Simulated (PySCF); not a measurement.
Gas-phase reaction: 5 H2SiO + 2 H2O2 = 3 SiO(OH)2 + 2 SiH4

Energies from PySCF (xtb for GFN2), thermal terms from the rigid-rotor harmonic-oscillator model, ideal gas at 1 bar. † marks an energy on the PBE0/def2-TZVP geometry and frequencies; other levels use their own. MP2 and CCSD(T) freeze the core. 6-31G* has spherical d functions here. All species are closed-shell singlets. H2SiO, SiO(OH)2: computed as isolated molecules; such fragments, hydroxides, amides, oligomers or adducts are transient or little studied in the gas. MP2 isn't extrapolated to the basis-set limit. CCSD(T) isn't extrapolated to the basis-set limit. Warning, large T1 diagnostic: H2SiO (CCSD(T)/def2-SVP†, CCSD(T)/def2-TZVPP†). Warning, point group unlike the PBE0 one: H2O2 (GFN2-xTB).

```csv
level,"ΔH°(298 K), kJ"
CCSD(T)/def2-SVP†,-1478
CCSD(T)/def2-TZVPP†,-1581
GFN2-xTB,?
HF/6-31G*,?
HF/def2-TZVP†,-1691
M06-2X/def2-TZVP†,-1652
MP2/def2-SVP†,-1536
PBE/def2-SVP,?
PBE/def2-TZVP†,?
r2SCAN/def2-TZVP†,-1593
ωB97M-V/def2-TZVP†,-1589
```

Complete the blanks.


- GFN2-xTB, ΔH°(298 K), kJ: -873
- HF/6-31G*, ΔH°(298 K), kJ: -1603
- PBE/def2-SVP, ΔH°(298 K), kJ: -1434
- PBE/def2-TZVP†, ΔH°(298 K), kJ: -1479
